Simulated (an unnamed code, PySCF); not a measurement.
Isomers of H4Si2. Gas-phase values, no solvent. Strings in code marks are SMILES.

Quantity: electronic energy of isomers of H4Si2 relative to `[SiH2]=[SiH2]`, in kJ/mol. The restricted reference of `[SiH2]=[SiH2]` and `[SiH][SiH3]` is unstable towards unrestricted orbitals.

Level 1: composite: frozen-core CCSD(T) with HF/cc-pVQZ and the correlation energy extrapolated as X^-3 from cc-pVTZ and cc-pVQZ, plus CCSDT(Q) minus CCSD(T) in cc-pVDZ // B3LYP-D3(BJ)/def2-TZVP (unnamed code)
Level 2: HSE06/cc-pVTZ // B3LYP-D3(BJ)/def2-TZVP (unnamed code)
Level 3: PBE-D3(BJ)/def2-TZVP // B3LYP-D3(BJ)/def2-TZVP (PySCF)
Level 4: frozen-core MP2/6-31G* // B3LYP-D3(BJ)/def2-TZVP (PySCF)

| species | level 1 | level 2 | level 3 | level 4 |
|---|---|---|---|---|
| `[SiH][SiH3]` | 33.45 | 32.53 | 40.81 | 34.90 |
